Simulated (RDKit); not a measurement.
RDKit input (MMFF94):

```python
from rdkit import Chem
from rdkit.Chem import AllChem, rdDetermineBonds

mol = Chem.MolFromXYZFile('mol.xyz')
rdDetermineBonds.DetermineBonds(mol, charge=0)
print('SMILES', Chem.MolToSmiles(Chem.RemoveHs(mol)))
ff = AllChem.MMFFGetMoleculeForceField(mol, AllChem.MMFFGetMoleculeProperties(mol))
e0 = ff.CalcEnergy()
flag = ff.Minimize(maxIts=5000, forceTol=1e-5)
print(f'energy {e0:.4f} -> {ff.CalcEnergy():.4f} kcal/mol, converged: {flag == 0}')
print(Chem.MolToXYZBlock(mol))
```
mol.xyz:
```
8

C     -0.74683800    -0.53630000    -0.36925800
C      0.72524700    -0.23913100    -0.16123600
F      1.08082500     0.95417200    -0.65747400
F      1.45009300    -1.18144500    -0.80347800
F      1.07505300    -0.27012900     1.13233800
Cl    -1.78840800     0.65674800     0.44347400
H     -0.96299800    -1.52088400     0.03624000
H     -0.95825400    -0.51463100    -1.43480700
```

Output:

```
SMILES FC(F)(F)CCl
energy 25.3972 -> 25.0100 kcal/mol, converged: True
8

C     -0.738387   -0.534272   -0.367819
C      0.733182   -0.242973   -0.163859
F      1.085462    0.960726   -0.664847
F      1.483529   -1.175698   -0.799446
F      1.079682   -0.274549    1.141101
Cl    -1.792369    0.655457    0.442586
H     -0.990532   -1.520845    0.031055
H     -0.985846   -0.519446   -1.432971
```

The geometry given is a B3LYP-D3(BJ)/def2-TZVP minimum.
